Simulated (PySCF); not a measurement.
Gas-phase reaction: 3 SiCl2F2 ⇌ SiF2 + 2 SiCl3 + 2 F2

Energies from PySCF (xtb for GFN2), thermal terms from the rigid-rotor harmonic-oscillator model, ideal gas at 1 bar. † marks an energy on the PBE0/def2-TZVP geometry and frequencies; other levels use their own. MP2 freezes the core. 6-31G* has spherical d functions here. Open shells (unrestricted): SiCl3 (multiplicity 2); the rest are closed-shell singlets. GFN2 has no spin-polarisation term. MP2 isn't extrapolated to the basis-set limit.

```json
[
 {"level": "GFN2-xTB", "ΔH°(298 K), kJ": "[?]"},
 {"level": "HF/6-31G*", "ΔH°(298 K), kJ": "2105"},
 {"level": "HF/def2-TZVP†", "ΔH°(298 K), kJ": "2163"},
 {"level": "MP2/def2-SVP†", "ΔH°(298 K), kJ": "2084"},
 {"level": "MP2/def2-TZVPP†", "ΔH°(298 K), kJ": "[?]"},
 {"level": "PBE/def2-SVP", "ΔH°(298 K), kJ": "[?]"},
 {"level": "PBE/def2-TZVP†", "ΔH°(298 K), kJ": "1939"},
 {"level": "PBE0/def2-SVP†", "ΔH°(298 K), kJ": "[?]"},
 {"level": "ωB97M-V/def2-TZVP†", "ΔH°(298 K), kJ": "2097"},
 {"level": "ωB97X-V/def2-TZVP†", "ΔH°(298 K), kJ": "2098"}
]
```

Problem. Fill in the missing entries.

Solution. 
- GFN2-xTB, ΔH°(298 K), kJ: 1728
- MP2/def2-TZVPP†, ΔH°(298 K), kJ: 2187
- PBE/def2-SVP, ΔH°(298 K), kJ: 1883
- PBE0/def2-SVP†, ΔH°(298 K), kJ: 1972
